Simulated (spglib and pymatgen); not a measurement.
```cif
data_Al8Eu16Na8P24
_chemical_formula_sum 'Na8 Eu16 Al8 P24'
_space_group_name_H-M_alt 'C2/m'
_space_group_IT_number 12
_space_group_name_Hall '-C 2y'
_cell_length_a 13.38252
_cell_length_b 8.90225
_cell_length_c 11.45077
_cell_angle_alpha 90.000
_cell_angle_beta 108.890
_cell_angle_gamma 90.000
loop_
_space_group_symop_operation_xyz
  'x, y, z'
  '-x, -y, -z'
  '-x, y, -z'
  'x, -y, z'
  'x+1/2, y+1/2, z'
  '-x+1/2, -y+1/2, -z'
  '-x+1/2, y+1/2, -z'
  'x+1/2, -y+1/2, z'
loop_
_atom_site_label
_atom_site_type_symbol
_atom_site_symmetry_multiplicity
_atom_site_Wyckoff_symbol
_atom_site_fract_x
_atom_site_fract_y
_atom_site_fract_z
_atom_site_occupancy
Na1 Na 4 h 0.50000 0.19680 0.50000 1
Na2 Na 4 i 0.02290 0.50000 0.26030 1
Eu1 Eu 8 j 0.31250 0.26970 0.18070 1
Eu2 Eu 4 g 0.00000 0.24410 0.00000 1
Eu3 Eu 4 f 0.25000 0.25000 0.50000 1
Al1 Al 4 i 0.03040 0.00000 0.38360 1
Al2 Al 4 i 0.16500 0.00000 0.23430 1
P1 P 8 j 0.06510 0.20740 0.27150 1
P2 P 4 i 0.14260 0.00000 0.60090 1
P3 P 4 i 0.17330 0.00000 0.02260 1
P4 P 4 i 0.33850 0.00000 0.37020 1
P5 P 4 i 0.34110 0.00000 0.00560 1
```

### Question
Compute the powder pattern for Ag Kα radiation (λ = 0.560885 Å).

### Answer
Simulated powder pattern, Ag Kα, λ = 0.560885 Å (kinematic, ideal powder, no thermal factors, no anomalous dispersion; the 30 strongest lines at most, above 1 %, up to 2θ = 30°):

```csv
2θ (°),d (Å),I/Imax (%),hkl
2.97,10.834,22,(001)
5.08,6.331,23,(200)
6.66,4.828,40,(201)
7.22,4.451,85,(020)
8.71,3.693,49,(-2 0 3)
9.62,3.344,22,(-4 0 1)
9.83,3.272,57,(221)
9.98,3.226,36,(-4 0 2)
11.32,2.842,100,(-2 2 3)
11.48,2.804,63,(023)+(401)
11.53,2.791,39,(222)
11.60,2.774,37,(203)
12.04,2.673,20,(-4 2 1)
12.33,2.612,95,(-4 2 2)
12.48,2.580,30,(420)
13.44,2.397,20,(-2 2 4)+(114)
13.58,2.372,16,(421)
13.68,2.354,33,(223)
14.48,2.226,54,(040)+(-6 0 2)
16.92,1.906,29,(-2 4 3)+(-2 0 6)
17.55,1.838,25,(-6 0 5)+(-7 1 3)
17.61,1.832,16,(-4 4 2)+(-6 2 4)
18.02,1.791,27,(621)+(-3 3 5)
18.59,1.736,19,(243)
19.00,1.699,22,(-6 2 5)+(-1 5 2)
19.30,1.673,22,(026)
19.43,1.662,22,(424)
20.64,1.565,17,(-8 2 2)
22.83,1.417,20,(-6 4 5)
23.07,1.402,21,(046)+(207)
```

The structure is the DFT-relaxed one (GGA, GGA+U or r2SCAN) of Materials Project entry mp-1193394. By spglib and pymatgen, symprec 0.01 Å.
